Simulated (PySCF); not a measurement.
Gas-phase reaction: CH₃SiCl₃ + (CH₃)₃SiCl = 2 Cl₂ + ethylsilane + H₃SiCCH

Method: PySCF energies plus ideal-gas RRHO corrections (1 bar). † marks an energy on the PBE0/def2-TZVP geometry and frequencies; other levels use their own. 6-31G* has spherical d functions here. All species are closed-shell singlets. B3LYP is the form with VWN-RPA correlation.

HF/6-31G* gives ΔH°(298 K) = 1110 kJ.

Q: What do ωB97M-V/def2-TZVP†, HF/def2-TZVP†, B3LYP/def2-TZVP† give?

A: ωB97M-V/def2-TZVP†: 1131 kJ; HF/def2-TZVP†: 1081 kJ; B3LYP/def2-TZVP†: 1048 kJ. For scale, ΔH°(298 K) is 1110 kJ at this level, 1131 kJ at ωB97M-V/def2-TZVP†, and runs from 700 to 1169 kJ over the 18 levels computed († marks an energy on the PBE0/def2-TZVP geometry).
